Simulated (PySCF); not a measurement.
Gas-phase reaction: SiCl3 + ClF + SiF3 ⇌ 2 SiCl2F2

Energies from PySCF (xtb for GFN2), thermal terms from the rigid-rotor harmonic-oscillator model, ideal gas at 1 bar. † marks an energy on the PBE0/def2-TZVP geometry and frequencies; other levels use their own. CCSD(T) freezes the core. 6-31G* has spherical d functions here. Open shells (unrestricted): SiCl3 (multiplicity 2), SiF3 (multiplicity 2); the rest are closed-shell singlets. GFN2 has no spin-polarisation term. B3LYP is the form with VWN-RPA correlation. CCSD(T) isn't extrapolated to the basis-set limit.

CCSD(T)/def2-TZVPP† gives ΔH°(298 K) = -886 kJ.

Problem. What do LDA/def2-TZVP†, GFN2-xTB, B3LYP/6-31G* give?

Solution. LDA/def2-TZVP†: -875 kJ; GFN2-xTB: -739 kJ; B3LYP/6-31G*: -845 kJ. For scale, ΔH°(298 K) is -886 kJ at this level, -893 kJ at ωB97M-V/def2-TZVP†, and runs from -908 to -739 kJ over the 20 levels computed.
